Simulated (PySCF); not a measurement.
Gas-phase reaction: 3 Si2O2 + 2 H2O = 2 SiH2 + 4 SiO2

Method: PySCF energies (xtb for GFN2) plus ideal-gas RRHO corrections (1 bar). † marks an energy on the PBE0/def2-TZVP geometry and frequencies; other levels use their own. MP2 freezes the core. All species are closed-shell singlets. B3LYP is the form with VWN-RPA correlation. Si2O2: computed as isolated molecules; such fragments, hydroxides, amides, oligomers or adducts are transient or little studied in the gas. MP2 isn't extrapolated to the basis-set limit; its ΔH°(298 K) is 1027.2 kJ in def2-SVP and 1076.5 kJ in def2-TZVPP. The harmonic model lacks anharmonicity and excited electronic states, which grow with temperature; levels with a mode under 35 cm⁻¹ are left out.

ΔH° and ΔS° at 298 K: B3LYP/def2-TZVP† 1081 kJ, 151 J/K; GFN2-xTB -304 kJ, 126 J/K; HF/def2-TZVP† 1284 kJ, 151 J/K; MP2/def2-SVP† 1027 kJ, 151 J/K; PBE0/def2-SVP† 1173 kJ, 151 J/K.

Question: With the heat capacities included, give log10 K (1 bar) at 800, 1200, 1400, 1800, 2500 K from B3LYP/def2-TZVP†, GFN2-xTB, HF/def2-TZVP†, MP2/def2-SVP†, PBE0/def2-SVP†.

Answer: 
```csv
T (K),B3LYP/def2-TZVP†,GFN2-xTB,HF/def2-TZVP†,MP2/def2-SVP†,PBE0/def2-SVP†
800,-62.6,26.2,-75.9,-59.1,-68.7
1200,-39.0,19.5,-47.9,-36.7,-43.0
1400,-32.2,17.6,-39.8,-30.2,-35.7
1800,-23.2,15.0,-29.1,-21.6,-25.9
2500,-14.3,12.6,-18.5,-13.2,-16.2
```
